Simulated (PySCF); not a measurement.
Gas-phase reaction: Ga₂O + 2 H = GaOH + GaH

Energies from PySCF, thermal terms from the rigid-rotor harmonic-oscillator model, ideal gas at 1 bar. † marks an energy on the PBE0/def2-TZVP geometry and frequencies; other levels use their own. CCSD(T) freezes the core. 6-31G* has spherical d functions here. Open shells (unrestricted): H (multiplicity 2); the rest are closed-shell singlets. Ga: all electrons, no relativistic terms. GaOH, GaH: computed as isolated molecules; such fragments, hydroxides, amides, oligomers or adducts are transient or little studied in the gas. CCSD(T) isn't extrapolated to the basis-set limit; its ΔH°(298 K) is -246.3 kJ in def2-SVP and -273.1 kJ in def2-TZVPP. The harmonic model lacks anharmonicity and excited electronic states, which grow with temperature; levels with a mode under 35 cm⁻¹ are left out. Soft modes under 120 cm⁻¹ make the harmonic entropy rough for Ga₂O.

ΔH° and ΔS° at 298 K: CCSD(T)/def2-SVP† -246 kJ, -69 J/K; CCSD(T)/def2-TZVPP† -273 kJ, -69 J/K; HF/6-31G* -181 kJ, -74 J/K.

Question: With the heat capacities included, give log10 K (1 bar) at 1000, 1200, 1400, 1600, 2500 K from CCSD(T)/def2-SVP†, CCSD(T)/def2-TZVPP†, HF/6-31G*.

Answer: 
```json
[
 {"T (K)": "1000", "CCSD(T)/def2-SVP†": "8.6", "CCSD(T)/def2-TZVPP†": "10.0", "HF/6-31G*": "5.0"},
 {"T (K)": "1200", "CCSD(T)/def2-SVP†": "6.4", "CCSD(T)/def2-TZVPP†": "7.5", "HF/6-31G*": "3.2"},
 {"T (K)": "1400", "CCSD(T)/def2-SVP†": "4.7", "CCSD(T)/def2-TZVPP†": "5.7", "HF/6-31G*": "2.0"},
 {"T (K)": "1600", "CCSD(T)/def2-SVP†": "3.4", "CCSD(T)/def2-TZVPP†": "4.3", "HF/6-31G*": "1.0"},
 {"T (K)": "2500", "CCSD(T)/def2-SVP†": "0.2", "CCSD(T)/def2-TZVPP†": "0.8", "HF/6-31G*": "-1.5"}
]
```
